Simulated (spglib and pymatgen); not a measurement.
```cif
data_Gd6Sm2
_chemical_formula_sum 'Sm2 Gd6'
_space_group_name_H-M_alt 'P63/mmc'
_space_group_IT_number 194
_space_group_name_Hall '-P 6c 2c'
_cell_length_a 7.32360
_cell_length_b 7.32360
_cell_length_c 5.91162
_cell_angle_alpha 90.000
_cell_angle_beta 90.000
_cell_angle_gamma 120.000
loop_
_atom_site_label
_atom_site_type_symbol
_atom_site_symmetry_multiplicity
_atom_site_Wyckoff_symbol
_atom_site_fract_x
_atom_site_fract_y
_atom_site_fract_z
_atom_site_occupancy
Sm1 Sm 2 d 0.66667 0.33333 0.25000 1
Gd1 Gd 6 h 0.16560 0.33120 0.25000 1
```

Q: Which lines does a powder of this crystal give with Cu Kα radiation (λ = 1.54184 Å)?

A: Simulated powder pattern, Cu Kα, λ = 1.54184 Å (kinematic, ideal powder, no thermal factors, no anomalous dispersion; the 30 strongest lines at most, above 1 %, up to 2θ = 90°):

```csv
2θ (°),I/Imax (%),hkl
28.14,23,(2 0 -2 0)
30.24,26,(0002)
32.03,100,(2 0 -2 1)
41.78,16,(2 0 -2 2)
49.80,19,(2 2 -4 0)
54.85,22,(2 0 -2 3)
58.18,3.0,(4 0 -4 0)
59.38,23,(2 2 -4 2)
60.45,16,(4 0 -4 1)
62.88,3.2,(0004)
66.97,4.0,(4 0 -4 2)
70.27,3.5,(2 0 -2 4)
77.23,8.0,(4 0 -4 3)
80.06,2.4,(4 2 -6 0)
82.03,14,(4 2 -6 1)
84.19,8.7,(2 2 -4 4)
87.90,4.0,(4 2 -6 2)
88.19,5.9,(2 0 -2 5)
```

Structure: Materials Project mp-1005761, relaxed with DFT. Analysis: spglib and pymatgen, 0.01 Å.
